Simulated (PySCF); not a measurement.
Gas-phase reaction: 2 ZrCl₄.H₂O + O₂ → 2 ZrCl₂(OH)₂ + 2 Cl₂

Computed with PySCF (xtb for GFN2) and rigid-rotor harmonic-oscillator thermochemistry at 1 bar. † marks an energy on the PBE0/def2-TZVP geometry and frequencies; other levels use their own. MP2 freezes the core. Open shells (unrestricted): O₂ (multiplicity 3); the rest are closed-shell singlets. GFN2 has no spin-polarisation term. B3LYP is the form with VWN-RPA correlation. Zr: scalar-relativistic def2 core potential, no spin-orbit coupling. Adducts (ZrCl₄.H₂O) have no counterpoise correction, and HF, PBE, BLYP, B3LYP and PBE0 lack dispersion. ZrCl₄.H₂O, ZrCl₂(OH)₂: computed as isolated molecules; such fragments, hydroxides, amides, oligomers or adducts are transient or little studied in the gas. MP2 isn't extrapolated to the basis-set limit; its ΔH°(298 K) is 180.2 kJ in def2-SVP and 110.0 kJ in def2-TZVPP. The harmonic model lacks anharmonicity and excited electronic states, which grow with temperature; levels with a mode under 35 cm⁻¹ are left out. Soft modes under 120 cm⁻¹ make the harmonic entropy rough for ZrCl₄.H₂O, ZrCl₂(OH)₂.

| level | ΔE electronic, kJ | ΔH°(298 K), kJ | ΔS°(298 K), J/K | ΔG°(2000 K), kJ |
|---|---|---|---|---|
| B3LYP/def2-TZVP† | 74 | 58 | 139 | -215 |
| BLYP/def2-TZVP† | 56 | 40 | 139 | -233 |
| GFN2-xTB | 47 | 33 | 157 | -273 |
| M06-2X/def2-TZVP† | 115 | 99 | 139 | -174 |
| MP2/def2-SVP† | 196 | 180 | 139 | -93 |
| PBE0/def2-QZVP† | 100 | 84 | 139 | -189 |
| PBE0/def2-SVP† | 193 | 177 | 139 | -96 |
| PBE0/def2-TZVP | 111 | 95 | 139 | -178 |
| r2SCAN/def2-TZVP† | 145 | 129 | 139 | -144 |
ΔH° is lowest at GFN2-xTB and highest at MP2/def2-SVP†. No reference value is set beside these.
